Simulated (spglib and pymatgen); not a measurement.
# YMnSi: one structure

Space group P4/nmm, origin choice 1 (No. 129); a = b = 3.900 Å, c = 7.299 Å, α = β = γ = 90.00°

```
atom  site  symmetry       x       y       z
----  ----  --------  ------  ------  ------
Y       2c       4mm  0.0000  0.5000  0.3351
Mn      2a      -4m2  0.0000  0.0000  0.0000
Si      2c       4mm  0.5000  0.0000  0.2031
```

Problem. Compute the powder pattern for neutron radiation (λ = 1.5401 Å).

Solution. Simulated powder pattern, neutron, λ = 1.5401 Å (kinematic, ideal powder, no thermal factors, coherent scattering alone; the 30 strongest lines at most, above 1 %, up to 2θ = 90°):

| 2θ (°) | I/Imax (%) | hkl |
|---|---|---|
| 12.11 | 58 | (001) |
| 24.36 | 42 | (002) |
| 25.87 | 9.1 | (101) |
| 32.43 | 100 | (110) |
| 33.60 | 64 | (102) |
| 40.98 | 6.3 | (112) |
| 43.81 | 4.0 | (103) |
| 46.52 | 14 | (200) |
| 48.26 | 17 | (201) |
| 49.93 | 3.8 | (004) |
| 49.93 | 26 | (113) |
| 53.20 | 41 | (202) |
| 54.00 | 4.9 | (211) |
| 55.54 | 34 | (104) |
| 58.60 | 49 | (212) |
| 65.81 | 4.1 | (213) |
| 67.90 | 7.9 | (220) |
| 68.57 | 13 | (105) |
| 69.27 | 9.7 | (221) |
| 70.62 | 9.0 | (204) |
| 73.29 | 4.1 | (115) |
| 73.32 | 25 | (222) |
| 75.29 | 45 | (214) |
| 77.28 | 49 | (310) |
| 77.93 | 17 | (302) |
| 82.46 | 4.5 | (312) |
| 86.93 | 19 | (215) |
| 87.56 | 27 | (116) |
| 88.86 | 7.0 | (224) |
| 88.86 | 24 | (313) |

Structure: Materials Project mp-21249, relaxed with DFT. By spglib and pymatgen, symprec 0.01 Å.
